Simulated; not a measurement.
System: isopropyl alcohol, C₃H₈O, charge 0, multiplicity 1. 
Coordinates optimised at B3LYP-D3(BJ)/def2-TZVP:
```xyz
12

O      0.0347     1.3712    -0.1556
C     -0.0020     0.0373     0.3642
H      0.8765     1.7719     0.0865
H      0.0091     0.0792     1.4623
C     -1.3197    -0.5631    -0.0881
C      1.1999    -0.7688    -0.1098
H     -1.3550    -0.6146    -1.1781
H      1.2108    -0.8247    -1.2002
H     -2.1540     0.0500     0.2534
H      2.1353    -0.3089     0.2197
H     -1.4404    -1.5708     0.3127
H      1.1710    -1.7843     0.2909
```

Q: Give the harmonic wavenumbers at B3LYP-D3(BJ)/def2-TZVP (finite differences of forces, unscaled).

A: 219, 264, 294, 365, 417, 485, 823, 933, 951, 962, 1087, 1158, 1189, 1278, 1376, 1395, 1413, 1427, 1483, 1487, 1497, 1508, 2965, 3024, 3039, 3083, 3097, 3106, 3112, 3799 cm⁻¹. Zero-point energy 67.5 kcal/mol.

Q: From these and the geometry, give the ideal-gas thermochemistry at 298.15 K and 1 atm (rigid rotor, harmonic oscillator).

A: Point group C1, rotational symmetry number 1. Rotational constants 8.665, 8.064, 4.77 GHz. S(trans) 38.20, S(rot) 24.38, S(vib) 8.59, S(elec, spin only) 0.00, S 71.2 cal/(mol K). H(298) - H(0) 4.02 kcal/mol; G - E(el) 50.3 kcal/mol. Tabulated S at 1 bar: 73.9 cal/(mol K) (CRC Handbook, as tabulated in the package chemicals); it can hold hindered rotation or other conformers, which this model lacks.
